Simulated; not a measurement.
**Input and output of a self-consistent single point for Sb (Pm-3m, 1 atom in the cell) (unnamed code)**

Method: PBEsol, PAW files made with PBE (plane waves; the unnamed code).

This input was run:

Input for the unnamed code:
```yaml
# Sb
crystal:
  lattice:
    - [3.074090, 0.000000, 0.000000]
    - [0.000000, 3.074090, 0.000000]
    - [0.000000, 0.000000, 3.074090]
  atoms:
    - { symbol: Sb, position: [0.000000, 0.000000, 0.000000] }
basis:
  ecutwfc: 420.0 eV
kpoints:
  mp_grid:
    grid: [11, 11, 11]
hamiltonian:
  xc: pbesol
  pseudopotentials:
    paw: { folder: ./paw }
    kind: paw
scf:
  occupations:
    method: gaussian
    width: 0.1 eV
output:
  forces: true
  eigenvalues: true
  stress: true
```

Log, with long lists cut:

```
WARN dft: RAYON_NUM_THREADS=1 ignored (pool sized by the plan → 1); use --threads N
Pseudopotentials: kind: paw
Pseudopotential: Sb, paw, valence charge 15
Crystal: 1 atoms, lattice volume = 29.050 Å³
Basis set: ecut = 420 eV, 587 PW (Γ), exchange–correlation on 48×48×48 points (8 copies of the dense FFT grid, shifted against one another)
Bands: 12, of which v1, the nominal top of the filled ones, is band 8 counted from 1 (7 counted from 0)
Symmetry: 48 space group operations
Space group: Pm-3m (ITA 221), of the structure as read, at distance tolerance 3.1e-5 Å
k-points: 56 of 1331
PAW frozen core: Sb, regenerated for the run's functional, and the local potential with it
Initial density: superposition of atomic densities (chi_scale 0.1, normalization cell)
Initial wavefunctions: pseudopotential atomic-orbital guess
Eigensolver: davidson
Functional: x = pbesol(κ = 0.804, μ = 0.12345679012345678), c = pbesol(β = 0.046)
SCF iter   1: F=—  HF=-6408.118964 eV  |F-HF|=—  |Δ(HF+E_count)|=         —  Δρ=1.20e-2  dr2=3.34e-2  ethr=3.10e-3  ⟨swp⟩=6.2  Hψ=4592  notcnv=0
all-band conjugate gradients solve this SCF's bands
preconditioner: auto → none
SCF iter   2: F=—  HF=-6408.116384 eV  |F-HF|=—  |Δ(HF+E_count)|=   2.58e-3  Δρ=7.89e-3  dr2=1.46e-2  ethr=2.23e-4  ⟨swp⟩=1.1  Hψ=1127  notcnv=0  defer=1
SCF iter   3: F=—  HF=-6408.115864 eV  |F-HF|=—  |Δ(HF+E_count)|=   5.20e-4  Δρ=4.16e-4  dr2=3.75e-5  ethr=9.71e-5  ⟨swp⟩=2.0  Hψ=953  notcnv=0  defer=1
SCF iter   4: F=—  HF=-6408.115885 eV  |F-HF|=—  |Δ(HF+E_count)|=   2.18e-5  Δρ=1.37e-4  dr2=4.08e-6  ethr=2.50e-7  ⟨swp⟩=2.0  Hψ=1062  notcnv=0  defer=1
SCF iter   5: F=—  HF=-6408.115883 eV  |F-HF|=—  |Δ(HF+E_count)|=   2.60e-6  Δρ=4.19e-5  dr2=3.99e-7  ethr=2.72e-8  ⟨swp⟩=2.0  Hψ=1063  notcnv=0  defer=1
SCF iter   6: F=-6408.115883 eV  HF=-6408.115883 eV  |F-HF|=7.68e-9  |Δ(HF+E_count)|=   2.82e-7  Δρ=5.82e-6  dr2=7.29e-9  ethr=6.67e-10  ⟨swp⟩=8.0  Hψ=3506  notcnv=0
SCF 1 converged in 6 iterations: F = -6408.115883 eV  dr2 = 7.29e-9
SCF converged after 6 iterations
Free energy (F): -6408.115883 eV
Harris-Foulkes:  -6408.115883 eV  (|F-HF|=7.68e-9)
Internal energy: -6408.112560 eV  (E = F + TS)
E sigma→0 (E₀):  -6408.114221 eV
Entropy (-TS):   -0.003323 eV (-3.323 meV/atom)
Fermi energy:    10.364803 eV
--- Per-component energies (eV) ---
  E_band       = -159.387779
  E_kinetic    = 163.009501
  E_local      = -1537.484718  (includes V_loc(G=0)·N_el)
  E_nonlocal   = 391.176365
  E_hartree    = 635.813523
  E_xc         = -98.397500
  E_vxc        = -91.029388  (∫ρ·V_xc dr)
  E_paw        = -4467.384686  (= ΣΔE_a)
  E_vpaw       = -356.682804  (= ΣTr[D̂ρ^β])
  E_aug_tail   = 0.000130  (compensation charges beyond the density's cutoff)
  E_ewald      = -1495.177030
  E_core_change = 0.331855  (= ΣΔE_core)
  E_smearing   = -0.003323  (= −TS)
  E_closure    = 0.000000  (closes the sum)
  Σ components = -6408.115883   (vs F -6408.115883, Δ=0.00e0)
--- Forces (eV/Å), atoms counted from 1 ---
  atom   1  Sb    -0.00000000     0.00000000     0.00000000
  max |Σ_I F_I| component: 2.30e-31 eV/Å
--- Stress (GPa, compression-positive) ---
       -0.444226       0.000000       0.000000
        0.000000      -0.444226       0.000000
        0.000000       0.000000      -0.444226
  P = ⅓ Tr σ = -0.4442 GPa (-4.442 kbar)
  The stress holds the Pulay correction. Without it, at fixed plane waves, as pw.x and ABINIT print it: P = -0.4604 GPa
--- Band table (eV; the first three rows and the last of 56) ---
  k-point 0: bands = ["-18.6778", "-18.6778", "-18.4823", "-18.4823", "-18.4823", "-2.1432", "13.7902", "13.7902", "13.7902", "17.6414", "17.6414", "18.7656"]
  k-point 1: bands = ["-18.6771", "-18.6642", "-18.4862", "-18.4862", "-18.4820", "-2.0201", "12.3618", "13.9124", "13.9124", "17.7440", "18.3335", "19.8149"]
  k-point 2: bands = ["-18.6755", "-18.6277", "-18.4968", "-18.4968", "-18.4811", "-1.6556", "10.0681", "14.2644", "14.2644", "18.0506", "18.7607", "22.5950"]
  k-point 55: bands = ["-18.5844", "-18.5842", "-18.5842", "-18.4083", "-18.4083", "5.5607", "8.8242", "8.8242", "9.1101", "15.1689", "15.4768", "15.4768"]
```

The run converged in 6 iterations.

The starting cell comes from a database of computed structures (which also holds hypothetical and non-ambient phases and stackings), without a prior relaxation at this level. Its lattice was rescaled by up to half a per cent. Spin-orbit coupling is off. The unnamed code's pressure includes its estimate of the finite-basis (Pulay) stress.
